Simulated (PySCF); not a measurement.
Gas-phase reaction: SiH4 + 2 HCl ⇌ SiHCl2 + 5 H

Computed with PySCF and rigid-rotor harmonic-oscillator thermochemistry at 1 bar. † marks an energy on the PBE0/def2-TZVP geometry and frequencies; other levels use their own. MP2 freezes the core. 6-31G* has spherical d functions here. Open shells (unrestricted): SiHCl2 (multiplicity 2), H (multiplicity 2); the rest are closed-shell singlets. B3LYP is the form with VWN-RPA correlation. SiHCl2: computed as isolated molecules; such fragments, hydroxides, amides, oligomers or adducts are transient or little studied in the gas. MP2 isn't extrapolated to the basis-set limit; its ΔH°(298 K) is 1000.6 kJ in def2-SVP and 1027.9 kJ in def2-TZVPP. The harmonic model lacks anharmonicity and excited electronic states, which grow with temperature; levels with a mode under 35 cm⁻¹ are left out.

| level | ΔE electronic, kJ | ΔH°(298 K), kJ | ΔS°(298 K), J/K | ΔG°(1800 K), kJ |
|---|---|---|---|---|
| B3LYP/def2-TZVP† | 1171 | 1099 | 292 | 490 |
| HF/6-31G* | 876 | 798 | 292 | 187 |
| HF/def2-TZVP† | 892 | 820 | 292 | 211 |
| M06-2X/def2-TZVP† | 1125 | 1053 | 292 | 444 |
| MP2/def2-SVP† | 1073 | 1001 | 292 | 392 |
| PBE/def2-SVP | 1096 | 1027 | 292 | 418 |
| PBE/def2-TZVP† | 1100 | 1028 | 292 | 419 |
| PBE0/def2-SVP† | 1108 | 1036 | 292 | 427 |
| ωB97M-V/def2-TZVP† | 1155 | 1082 | 292 | 474 |
| ωB97X-V/def2-TZVP† | 1153 | 1080 | 292 | 472 |
ΔH° is lowest at HF/6-31G* and highest at B3LYP/def2-TZVP†. No reference value is set beside these.
